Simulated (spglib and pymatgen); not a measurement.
## PmBi$_{3}$: a form to analyse

This cell was written in a non-standard basis with a shifted origin.

```cif
data_Bi6Pm2
_chemical_formula_sum 'Bi6 Pm2'
_space_group_name_H-M_alt 'P 1'
_space_group_IT_number 1
_cell_length_a 6.89690
_cell_length_b 6.89691
_cell_length_c 6.00184
_cell_angle_alpha 90.000
_cell_angle_beta 90.000
_cell_angle_gamma 60.000
loop_
_space_group_symop_operation_xyz
  'x, y, z'
loop_
_atom_site_label
_atom_site_type_symbol
_atom_site_fract_x
_atom_site_fract_y
_atom_site_fract_z
_atom_site_occupancy
Bi1 Bi 0.32492 0.12317 0.88565 1
Bi2 Bi 0.80016 0.12317 0.88565 1
Bi3 Bi 0.15000 0.47301 0.38565 1
Bi4 Bi 0.80016 0.64793 0.88565 1
Bi5 Bi 0.62524 0.47301 0.38565 1
Bi6 Bi 0.15000 0.94825 0.38565 1
Pm1 Pm 0.64174 0.96476 0.38565 1
Pm2 Pm 0.30841 0.63142 0.88565 1
```

**Question.** Reduce this cell to its standard setting and name the space group.

**Answer.** Hexagonal, point group 6/mmm, Pearson symbol hP8; the primitive cell holds 8 atoms. Sites, in one of the equivalent choices of origin:

Space group P6₃/mmc (No. 194); a = b = 6.897 Å, c = 6.002 Å, α = β = 90.00°, γ = 120.00°

| atom | site | symmetry | x | y | z |
|---|---|---|---|---|---|
| Pm | 2d | -6m2 | 0.6667 | 0.3333 | 0.2500 |
| Bi | 6h | mm2 | 0.1749 | 0.3498 | 0.2500 |

Structure: Materials Project mp-1186548, relaxed with DFT. By spglib and pymatgen, symprec 0.01 Å.
